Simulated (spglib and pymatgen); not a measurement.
## In$_{2}$O$_{3}$: a form to analyse

Space group Pbca (No. 61); a = 5.527 Å, b = 5.704 Å, c = 15.970 Å, α = β = γ = 90.00°

```
atom  site  symmetry       x       y       z
----  ----  --------  ------  ------  ------
In      8c         1  0.0000  0.2040  0.0706
In      8c         1  0.0023  0.2581  0.3182
O       8c         1  0.1408  0.1232  0.2018
O       8c         1  0.2942  0.4769  0.3755
O       8c         1  0.3530  0.3422  0.0524
```

Q: Compute the powder pattern for Cu Kα radiation (λ = 1.54184 Å).

A: Simulated powder pattern, Cu Kα, λ = 1.54184 Å (kinematic, ideal powder, no thermal factors, no anomalous dispersion; the 30 strongest lines at most, above 1 %, up to 2θ = 90°):

```tsv
2θ (°)	d (Å)	I/Imax (%)	hkl
22.27	3.993	3.1	(004)
23.09	3.852	7.1	(111)
31.36	2.852	25	(020)
31.79	2.815	100	(114)
32.39	2.764	24	(200)
45.43	1.996	11	(008)
45.71	1.985	21	(220)
45.88	1.978	1.7	(117)
48.98	1.860	3.5	(223)
51.12	1.787	5.9	(131)
51.22	1.783	4.2	(118)
51.41	1.777	1.3	(224)
54.43	1.686	1.6	(225)
56.10	1.639	17	(134)
56.25	1.635	10	(028)
56.90	1.618	11	(208)
57.40	1.605	24	(314)
65.45	1.426	1.5	(040)
66.17	1.412	2.6	(137)
66.42	1.408	9.2	(228)
67.82	1.382	2.8	(400)
68.06	1.378	1.4	(043)
74.93	1.267	2.2	(240)
75.32	1.262	6.5	(1 1 12)
75.73	1.256	5.6	(334)
76.62	1.244	3.5	(420)
77.41	1.233	1.9	(243)
81.75	1.178	1.5	(245)
85.45	1.136	2.5	(408)
87.52	1.115	1.6	(151)
```

The structure is the DFT-relaxed one (GGA, GGA+U or r2SCAN) of Materials Project entry mp-1194571. By spglib and pymatgen, symprec 0.01 Å.
